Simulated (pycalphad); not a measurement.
Source of the numbers: pycalphad with the COST 507 light-alloy database (1999); pressure 1 atm. The data set is of 1999 and partly superseded. Phase fractions are per mole of atoms.

Task: Give the equilibrium state of Al-0.34Cu (at.%) at 560 K.

Result: fcc, fraction 0.995, with 0.17 Cu at.%; ALCU_THETA, fraction 0.005, with 33.2 Cu at.%.

Task: Give the equilibrium state of Al-0.34Cu (at.%) at 920 K.

Result: fcc, fraction 0.939, with 0.22 Cu at.%; liquid, fraction 0.061, with 2.2 Cu at.%.

Database names, with the compositions (at.%) that they take in these runs: ALCU_THETA: Al 67 Cu 33.
